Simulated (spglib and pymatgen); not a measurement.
Space group Pbam (No. 55); a = 5.9868 Å, b = 11.5893 Å, c = 3.4223 Å, α = β = γ = 90.00°

```tsv
atom	site	symmetry	x	y	z
Ho	4h	..m	0.3757	0.1515	0.5000
V	4h	..m	0.3726	0.4169	0.5000
B	4g	..m	0.0231	0.1923	0.0000
B	4g	..m	0.2134	0.3144	0.0000
B	4g	..m	0.1357	0.4676	0.0000
B	4g	..m	0.1150	0.0476	0.0000
```

**Question.** Compute the powder pattern for Co Kα radiation (λ = 1.79026 Å).

**Answer.** Simulated powder pattern, Co Kα, λ = 1.79026 Å (kinematic, ideal powder, no thermal factors, no anomalous dispersion; the 30 strongest lines at most, above 1 %, up to 2θ = 90°):

| 2θ (°) | d (Å) | I/Imax (%) | hkl |
|---|---|---|---|
| 19.38 | 5.319 | 17 | (110) |
| 24.83 | 4.164 | 49 | (120) |
| 30.32 | 3.422 | 95 | (001) |
| 32.02 | 3.246 | 57 | (130) |
| 35.98 | 2.898 | 85 | (210) |
| 35.99 | 2.897 | 40 | (040) |
| 36.24 | 2.878 | 12 | (111) |
| 39.58 | 2.644 | 41 | (121) |
| 40.15 | 2.608 | 26 | (140) |
| 44.46 | 2.366 | 17 | (230) |
| 44.68 | 2.355 | 60 | (131) |
| 47.75 | 2.212 | 100 | (211) |
| 47.76 | 2.211 | 47 | (041) |
| 51.13 | 2.074 | 35 | (141) |
| 54.76 | 1.946 | 25 | (231) |
| 56.64 | 1.887 | 9.1 | (320) |
| 58.47 | 1.833 | 23 | (250) |
| 60.64 | 1.773 | 12 | (330) |
| 63.08 | 1.711 | 23 | (002) |
| 67.29 | 1.616 | 23 | (251) |
| 68.24 | 1.596 | 13 | (170) |
| 69.30 | 1.574 | 13 | (331) |
| 72.51 | 1.514 | 13 | (132) |
| 73.46 | 1.497 | 12 | (400) |
| 74.34 | 1.482 | 9.0 | (341) |
| 74.82 | 1.474 | 22 | (212) |
| 74.82 | 1.473 | 10 | (042) |
| 76.48 | 1.446 | 16 | (171) |
| 81.50 | 1.371 | 17 | (401) |
| 86.85 | 1.302 | 14 | (181) |

The structure is the DFT-relaxed one (GGA, GGA+U or r2SCAN) of Materials Project entry mp-973524. (spglib and pymatgen; tolerance 0.01 Å.)
